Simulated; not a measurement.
DFT, PBE, plane waves, the program's default PAW files: Nb(SeI)2 (from the phase in space group 12, mp-1205627) (Se4Nb2I4), 10 atoms, spin-polarised from a ferromagnetic start (1 μB on Nb), ending non-magnetic. Basis and mesh were picked for this test and aren't claimed converged.

```yaml
cell: 7.08, 7.08, 7.92 Å; 100.6, 100.6, 118.3°
task: single point
k mesh: 4×4×4
hamiltonian.xc: pbe
kind_of_files: paw
scf.occupations.method: fermi_dirac
scf.occupations.width: 0.05 eV
output.forces: true
magnetization.spin_polarized: true
binding of workers (--pin): off
k-point pools (--kpoint-pools): 1
memory maximum (--max-ram): 8GiB
accuracy: medium (default)
basis.precision: auto (default)
basis.xc_grid: 2 (default)
scf.eigensolver.kind: auto (default)
scf.mixing.algorithm: auto (default)
scf.mixing.preconditioner: auto (default)
scf.convergence.dr2_threshold: 1e-07 (default)
scf.lower_state_search: light (default)
k-points after symmetry (for each spin): 24
bands_at_the_start: 96
electrons: 158
plane waves at Γ: 6351
cutoff (eV): 420
FFT grid: 48×48×54
symmetry_operations: 4
```

One run each. The counts of a restarted run leave out the earlier run.

All on 4 threads. Base settings, kept where nothing else is said: earlier_run = none (default) (scf.initial_density.chi_scale, scf.initial_density.normalization, checkpoint.read, checkpoint.density_extrapolation, kpoints.initial_grid not set). The settings tried:
- checkpoint.read = first.ck, earlier_run = first_atom_moved_ang=0 orbitals_saved=true scf.convergence.dr2_threshold=0.001
- scf.initial_density.chi_scale = 0, scf.initial_density.normalization = cell
- kpoints.initial_grid = auto
- scf.initial_density.chi_scale = 0.1
- the base settings
- checkpoint.read = first.ck, earlier_run = first_atom_moved_ang=0.1 orbitals_saved=false, checkpoint.density_extrapolation = none
- checkpoint.read = first.ck, earlier_run = first_atom_moved_ang=0 orbitals_saved=false scf.convergence.dr2_threshold=0.001
- checkpoint.read = first.ck, earlier_run = first_atom_moved_ang=0.03 orbitals_saved=false
- checkpoint.read = first.ck, earlier_run = first_atom_moved_ang=0.1 orbitals_saved=false
- checkpoint.read = first.ck, earlier_run = first_atom_moved_ang=0.3 orbitals_saved=false
- checkpoint.read = first.ck, earlier_run = first_atom_moved_ang=0 orbitals_saved=false hamiltonian.xc=lda
- checkpoint.read = first.ck, earlier_run = first_atom_moved_ang=0 orbitals_saved=false kpoints.mp_grid.grid=2×2×2
- checkpoint.read = first.ck, earlier_run = first_atom_moved_ang=0.03 orbitals_saved=true, checkpoint.density_extrapolation = none
- checkpoint.read = first.ck, earlier_run = first_atom_moved_ang=0.1 orbitals_saved=false, checkpoint.density_extrapolation = follow_atoms

**Question.** Which settings need the fewest SCF iterations (all cycles of the run, searches included), which the most, and do any fail to converge?

**Answer.** Fewest SCF iterations (all cycles of the run, searches included), with those close behind: checkpoint.read = first.ck, earlier_run = first_atom_moved_ang=0 orbitals_saved=true scf.convergence.dr2_threshold=0.001 (2); checkpoint.read = first.ck, earlier_run = first_atom_moved_ang=0 orbitals_saved=false scf.convergence.dr2_threshold=0.001 (3). Most among those that reach the base run's result: kpoints.initial_grid = auto (24). All converged.

```tsv
setting	SCF iterations (all cycles of the run, searches included)	applications of H to a band	end
checkpoint.read = first.ck, earlier_run = first_atom_moved_ang=0 orbitals_saved=true scf.convergence.dr2_threshold=0.001	2	28569	converged
checkpoint.read = first.ck, earlier_run = first_atom_moved_ang=0 orbitals_saved=false scf.convergence.dr2_threshold=0.001	3	59129	converged
checkpoint.read = first.ck, earlier_run = first_atom_moved_ang=0.03 orbitals_saved=false	6	70770	converged
checkpoint.read = first.ck, earlier_run = first_atom_moved_ang=0.1 orbitals_saved=false	7	74994	converged
checkpoint.read = first.ck, earlier_run = first_atom_moved_ang=0 orbitals_saved=false kpoints.mp_grid.grid=2×2×2	7	74196	converged
checkpoint.read = first.ck, earlier_run = first_atom_moved_ang=0 orbitals_saved=false hamiltonian.xc=lda	8	81262	converged
checkpoint.read = first.ck, earlier_run = first_atom_moved_ang=0.3 orbitals_saved=false	9	91308	converged
checkpoint.read = first.ck, earlier_run = first_atom_moved_ang=0.03 orbitals_saved=true, checkpoint.density_extrapolation = none	10	96292	converged
checkpoint.read = first.ck, earlier_run = first_atom_moved_ang=0.1 orbitals_saved=false, checkpoint.density_extrapolation = follow_atoms	10	108820	converged
scf.initial_density.chi_scale = 0, scf.initial_density.normalization = cell	11	107500	converged
checkpoint.read = first.ck, earlier_run = first_atom_moved_ang=0.1 orbitals_saved=false, checkpoint.density_extrapolation = none	11	127168	converged
the base settings	12	113054	converged
scf.initial_density.chi_scale = 0.1	12	113054	converged
kpoints.initial_grid = auto	24	141045	converged
```

Keys are those of the program.
